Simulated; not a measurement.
This concerns the energy of the reaction as written. Reaction: cell B → cell A. The sign is products less reactants.

Cell A: a slab of composition Y2Si4, 6 atoms, square cell of 3.84 Å (14.7 Å²), symmetry Pmm2 within 0.02 Å, 6.0 Å thick under 16 Å of vacuum, in-plane vectors held at the given values, so it may be strained; planes from bottom to top: (Si | Si | Y) × 2, its two faces unlike (dipole correction applied); a model cell; spin state with PBE: run without spin, k-point mesh 8×8×1.
```xyz
6
Lattice="3.8403 0.0000 0.0000 0.0000 3.8403 0.0000 0.0000 0.0000 21.5454" Properties=species:S:1:pos:R:3 pbc="T T T"
Si     1.9201     1.9201     7.6028
Si     0.0000     1.9201     8.9567
Y      1.9201     0.0000    10.2981
Si     0.0000     1.9201    11.3642
Si     1.9201     1.9201    12.7934
Y      0.0000     0.0000    13.6211
```

Cell B: a slab of composition Y2Si4 built on YSi2 (P6/mmm) (1 0 -1 0), with 3 atoms on that crystal's sites, 6 atoms, rectangular cell of 3.96 × 4.10 Å (16.2 Å²), symmetry Pmm2 within 0.02 Å, 5.8 Å thick under 16 Å of vacuum, in-plane vectors held at the crystal's; planes from bottom to top: (Si | Si | Y) × 2, its two faces unlike (dipole correction applied); spin state with PBE: run without spin, k-point mesh 8×7×1.
```xyz
6
Lattice="3.9624 0.0000 0.0000 0.0000 4.1000 0.0000 0.0000 0.0000 21.6402" Properties=species:S:1:pos:R:3 pbc="T T T"
Si     1.9812     2.0500     7.7301
Si     0.0000     2.0500     9.0337
Y      1.9812     0.0000    10.3796
Si     0.0000     2.0500    11.4194
Si     1.9812     2.0500    12.8506
Y      0.0000     0.0000    13.5073
```

All numbers come from an electronic-structure code, plane waves with PAW, the program's default PAW set, cutoff 420 eV, 500 eV for r2SCAN. The structures are at rest with PBE, within the held lattices; other levels are single points on them. Neutral cells; Fermi-Dirac smearing of at most 0.05 eV in the solids, energies taken to zero width. The lattices are those relaxed with PBE or held as stated, so at other levels the solids can be strained, which adds to the spread. A dispersion term (D3(BJ), or D4 for r2SCAN) was computed beside these levels and is taken off wherever the name lacks it. The PAW files were made for PBE and serve at the other functionals too. Space groups of crystals are read within 0.01 Å. Static lattices, no vibrational contributions. Cells are local rest points, mostly with their start's symmetry. Values are for these cell sizes. The cells' k-point meshes differ in density, so the last digit is unsettled. Cell A has symmetry Pmm2 within 0.02 Å and got no random move, so less symmetric positions, which may lie lower, weren't tried. Cell B has symmetry Pmm2 within 0.02 Å and got no random move, so less symmetric positions, which may lie lower, weren't tried.

Q: Give the value at the level PBE.

A: -0.05 eV, for cell B → cell A.

Q: What do the other levels give, and how wide is the spread?

A: 
| Functional | value (eV) | less PBE |
|---|---|---|
| r2SCAN | -0.04 | 0.01 |

The levels shown span only 0.01 eV, too little to tell them apart.
